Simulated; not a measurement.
A run for the program: U-r2SCAN/def2-TZVPP on H2I2Si (SMILES I[SiH2]I), a point of a bond scan (R = 3.976 Å). Elements past Kr take the def2 small-core potentials; no spin–orbit coupling.

Input for the program:
```yaml
crystal:
  periodic: [false, false, false]
  atoms:
    - {symbol: Si, position_ang: [-0.01220099, -1.17808406, 0.03943979]}
    - {symbol: I, position_ang: [2.02978943, 0.17319391, 0.01774177]}
    - {symbol: I, position_ang: [-2.02578381, 0.21357461, -0.03068998]}
    - {symbol: H, position_ang: [-0.07346612, -3.29417250, 3.40533512]}
    - {symbol: H, position_ang: [-0.00659228, -2.04373402, -1.15197011]}
basis:
  gaussian:
    orbitals: def2-TZVPP
hamiltonian:
  xc: {name: r2SCAN}
magnetization: {spin_polarized: true, initial_magnetization: 0}
```

The head of its log:

```
WARN dft: RAYON_NUM_THREADS=4 ignored (pool sized by the plan → 4); use --threads N
Functional definition: r2SCAN
integrals: 0.09 GiB planned
1140 factors; their error is unknown
mean field: 0.80 GiB planned
mean field evaluation 1: about -24111.0005 eV, gradient 1.4e1 eV
mean field evaluation 2: about -24105.6658 eV, gradient 1.8e1 eV
```

### Question
Predict the final total energy.

### Answer
-886.2666 hartree. Its determinant has ⟨S²⟩ = 0.98, a mixture of spin states.
